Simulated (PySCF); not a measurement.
Gas-phase reaction: 2 c-Si3H6 + 2 C4H8 (isobutene) + C2F6 ⇌ 6 SiH2F + 2 C5H8 (cyclic)

Computed with PySCF (xtb for GFN2) and rigid-rotor harmonic-oscillator thermochemistry at 1 bar. † marks an energy on the PBE0/def2-TZVP geometry and frequencies; other levels use their own. MP2 freezes the core. Open shells (unrestricted): SiH2F (multiplicity 2); the rest are closed-shell singlets. GFN2 has no spin-polarisation term. c-Si3H6, SiH2F: computed as isolated molecules; such fragments, hydroxides, amides, oligomers or adducts are transient or little studied in the gas. MP2 isn't extrapolated to the basis-set limit.

```csv
level,"ΔH°(298 K), kJ"
BLYP/def2-TZVP†,-207
GFN2-xTB,-569
MP2/def2-TZVPP†,-220
PBE/def2-TZVP†,?
PBE0/def2-SVP†,?
LDA/def2-TZVP†,?
```

Problem. Some entries are withheld; supply them.

Solution. 
- PBE/def2-TZVP†, ΔH°(298 K), kJ: -68
- PBE0/def2-SVP†, ΔH°(298 K), kJ: 94
- LDA/def2-TZVP†, ΔH°(298 K), kJ: 104
